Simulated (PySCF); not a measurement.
Gas-phase reaction: 5 CH3SiH3 + 2 C4H10 (n-butane) + 2 C = 5 (CH3)3SiH

Energies from PySCF, thermal terms from the rigid-rotor harmonic-oscillator model, ideal gas at 1 bar. † marks an energy on the PBE0/def2-TZVP geometry and frequencies; other levels use their own. 6-31G* has spherical d functions here. Open shells (unrestricted): C (multiplicity 3); the rest are closed-shell singlets. Spin-orbit splitting is ignored; it lowers the true energy and changes the entropy of C. B3LYP is the form with VWN-RPA correlation.

M06-2X/def2-TZVP† gives ΔH°(298 K) = -1808 kJ.

**Question.** What do r2SCAN/def2-TZVP†, B3LYP/6-31G*, ωB97X-V/def2-TZVP† give?

**Answer.** r2SCAN/def2-TZVP†: -1826 kJ; B3LYP/6-31G*: -1677 kJ; ωB97X-V/def2-TZVP†: -1786 kJ. For scale, ΔH°(298 K) is -1808 kJ at this level, -1810 kJ at ωB97M-V/def2-TZVP†, and runs from -2074 to -1284 kJ over the 18 levels computed.
